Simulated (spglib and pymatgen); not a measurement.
# Sr$_{2}$Pd in Pnma

Space group Pnma (No. 62); a = 8.3226 Å, b = 4.9551 Å, c = 9.8200 Å, α = β = γ = 90.00°

```
atom  site  symmetry       x       y       z
----  ----  --------  ------  ------  ------
Sr      4c       .m.  0.3560  0.2500  0.0736
Sr      4c       .m.  0.0211  0.7500  0.1630
Pd      4c       .m.  0.2466  0.2500  0.3896
```

Task: Do the factor-group analysis of the Γ-point phonons.

Result: Point group mmm, 12 atoms in the primitive cell, 36 modes. Γ = 6Ag + 3B1g + 6B2g + 3B3g + 3Au + 6B1u + 3B2u + 6B3u. Acoustic: B1u + B2u + B3u. IR active: 5B1u + 2B2u + 5B3u. Raman active: 6Ag + 3B1g + 6B2g + 3B3g. Silent: 3Au. (Labels as in phonopy's character tables, standard setting.)

Task: Which tensor components does the point group allow?

Result: 
- Point group: mmm
- Centre of inversion: yes
- Chiral (Sohncke) group: no
- Spontaneous polarisation: forbidden
- Dielectric tensor: 3 independent; non-zero ε11, ε22, ε33
- Piezoelectric tensor: all zero
- Elastic tensor: 9 independent; non-zero C11, C12, C13, C22, C23, C33, C44, C55, C66

(Cartesian frame: a along x, b in the xy plane; Voigt indices.)

Coordinates from mp-1102131 of the Materials Project (computed, not measured). Worked out with spglib and pymatgen to 0.01 Å.
